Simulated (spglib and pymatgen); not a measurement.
ErMn12 structure problem

A powder of ErMn12 is tetragonal.

Simulated powder pattern, Cu Kα, λ = 1.54184 Å (kinematic, ideal powder, no thermal factors, no anomalous dispersion; the 18 strongest lines at most, above 1 %, up to 2θ = 90°):

| 2θ (°) | I/Imax (%) |
|---|---|
| 20.98 | 10 |
| 29.90 | 55 |
| 29.96 | 11 |
| 33.60 | 14 |
| 36.71 | 19 |
| 36.86 | 42 |
| 42.70 | 81 |
| 42.84 | 100 |
| 42.88 | 57 |
| 48.08 | 17 |
| 50.61 | 9.0 |
| 62.12 | 14 |
| 62.22 | 16 |
| 64.40 | 11 |
| 70.33 | 21 |
| 76.48 | 13 |
| 78.44 | 14 |
| 78.54 | 15 |

**Question.** What lattice and cell parameters give these lines?

**Answer.** Centring I, a = 8.4357 Å, b = 8.4357 Å, c = 4.8963 Å, α = 90.00°, β = 90.00°, γ = 90.00°. Lines: 20.98° (101), 29.90° (211), 29.96° (220), 33.60° (310), 36.71° (002), 36.86° (301), 42.70° (202), 42.84° (321), 42.88° (400), 48.08° (222), 50.61° (312), 62.12° (422), 62.22° (521), 64.40° (530), 70.33° (323), 76.48° (532), 78.44° (602), 78.54° (631). The structure behind the pattern has space group I4/mmm (No. 139); the lines alone need not fix it.

The structure is the DFT-relaxed one (GGA, GGA+U or r2SCAN) of Materials Project entry mp-22482. (spglib and pymatgen; tolerance 0.01 Å.)
